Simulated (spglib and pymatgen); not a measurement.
Total pair distribution g(r) of the ideal crystal, all pairs weighted alike, broadened by a Gaussian of σ = 0.08 Å:

```csv
r (Å),g(r)
2.6,0.00
2.7,0.17
2.8,1.59
2.9,3.86
3.0,3.23
3.1,1.09
3.2,0.98
3.3,2.55
3.4,3.04
3.5,1.91
3.6,0.59
3.7,0.72
3.8,0.69
3.9,0.73
4.0,0.75
4.1,1.26
4.2,1.16
4.3,0.60
4.4,0.29
4.5,0.79
4.6,0.81
4.7,0.18
4.8,0.09
4.9,0.59
5.0,0.96
5.1,0.36
5.2,0.05
5.3,0.32
5.4,1.40
5.5,2.19
5.6,1.41
5.7,1.45
5.8,2.19
5.9,1.53
6.0,1.63
```

Q: To which candidate does the pair distribution belong?
A) YNiC2, Amm2 (No. 38), a = 3.6105 Å, b = 4.4856 Å, c = 5.9825 Å, α = β = γ = 90.00°
B) Y5Ni2Bi, I4/mcm (No. 140), a = b = 7.7134 Å, c = 13.6533 Å, α = β = γ = 90.00°
C) Y2GaNi2, Immm (No. 71), a = 4.1712 Å, b = 5.3309 Å, c = 8.2487 Å, α = β = γ = 90.00°
D) Y(NiGe)2, I4/mmm (No. 139), a = b = 4.0470 Å, c = 9.7028 Å, α = β = γ = 90.00°

A: B, Y5Ni2Bi, I4/mcm (No. 140), a = b = 7.7134 Å, c = 13.6533 Å, α = β = γ = 90.00°

Other candidates: Y(NiGe)2, DFT-relaxed, Materials Project mp-5109; YNiC2, DFT-relaxed, Materials Project mp-1066566; Y2GaNi2, DFT-relaxed, Materials Project mp-1070755.

Coordinates from mp-1189582 of the Materials Project (computed, not measured). Analysis: spglib and pymatgen, 0.01 Å.
